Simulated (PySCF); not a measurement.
Gas-phase reaction: 2 TaOCl3 + 3 Cl2 → 2 TaCl5 + 2 ClO

Method: PySCF energies (xtb for GFN2) plus ideal-gas RRHO corrections (1 bar). † marks an energy on the PBE0/def2-TZVP geometry and frequencies; other levels use their own. Open shells (unrestricted): ClO (multiplicity 2, electronic degeneracy 4); the rest are closed-shell singlets. GFN2 has no spin-polarisation term. Spin-orbit splitting is ignored; it lowers the true energy and changes the entropy of ClO. B3LYP is the form with VWN-RPA correlation. Ta: scalar-relativistic def2 core potential, no spin-orbit coupling. The harmonic model lacks anharmonicity and excited electronic states, which grow with temperature; levels with a mode under 35 cm⁻¹ are left out. Soft modes under 120 cm⁻¹ make the harmonic entropy rough for TaOCl3, TaCl5.

ΔH° and ΔS° at 298 K: B3LYP/def2-TZVP† 210 kJ, -126 J/K; BLYP/def2-TZVP† 222 kJ, -126 J/K; GFN2-xTB 24 kJ, -116 J/K; M06-2X/def2-TZVP† 216 kJ, -126 J/K; PBE/def2-SVP 164 kJ, -130 J/K.

With the heat capacities included, give log10 K (1 bar) at 800, 1400, 1600, 1800, 2500 K from B3LYP/def2-TZVP†, BLYP/def2-TZVP†, GFN2-xTB, M06-2X/def2-TZVP†, PBE/def2-SVP.


```
T (K)  B3LYP/def2-TZVP†  BLYP/def2-TZVP†  GFN2-xTB  M06-2X/def2-TZVP†  PBE/def2-SVP
-----  ----------------  ---------------  --------  -----------------  ------------
800               -20.0            -20.7      -7.3              -20.4         -17.2
1400              -13.8            -14.2      -6.3              -14.0         -12.3
1600              -12.7            -13.1      -6.2              -12.9         -11.5
1800              -11.9            -12.2      -6.0              -12.1         -10.8
2500              -10.0            -10.2      -5.6              -10.1          -9.3
```
